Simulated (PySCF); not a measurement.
Gas-phase reaction: SF2 + SO3 → O3 + 2 SF

Energies from PySCF (xtb for GFN2), thermal terms from the rigid-rotor harmonic-oscillator model, ideal gas at 1 bar. 'Table' is the NASA 1993 thermochemical table (part measured, part estimated). After a fit of one offset per element over all species, the range-separated, M06-2X, PBE0/def2-QZVP and CCSD(T)/def2-TZVPP enthalpies, where run, lie to one side of the table for O3 (+19 kJ/mol): a fault of the table's entry, another state or a shared error of the levels is possible; this was not checked at source. † marks an energy on the PBE0/def2-TZVP geometry and frequencies; other levels use their own. MP2 freezes the core. 6-31G* has spherical d functions here. Open shells (unrestricted): SF (multiplicity 2, electronic degeneracy 4); the rest are closed-shell singlets. GFN2 has no spin-polarisation term. Spin-orbit splitting is ignored; it lowers the true energy and changes the entropy of SF. MP2 isn't extrapolated to the basis-set limit; its ΔH°(298 K) is 647.9 kJ in def2-SVP and 863.9 kJ in def2-TZVPP. The harmonic model lacks anharmonicity and excited electronic states, which grow with temperature; levels with a mode under 35 cm⁻¹ are left out. Strong static correlation: O3. The table's entry may be an old estimate for SF2, SF (not checked at source).

log10 K (1 bar standard state):

```
T (K)  table  BLYP/def2-TZVP†  GFN2-xTB  HF/6-31G*  HF/def2-TZVP†  MP2/def2-SVP†
-----  -----  ---------------  --------  ---------  -------------  -------------
500    -80.6            -69.1     -77.9      -61.5          -77.5          -58.3
800    -46.9            -39.7     -45.3      -34.9          -44.9          -32.9
1200   -28.1            -23.4     -27.2      -20.1          -26.8          -18.9
1800   -15.6            -12.5     -15.2      -10.3          -14.8           -9.5
2500    -8.6             -6.5      -8.6       -4.9           -8.2           -4.3
```
Ten kJ in ΔG° is worth 1.04 decades in K at 500 K and 0.21 at 2500 K.
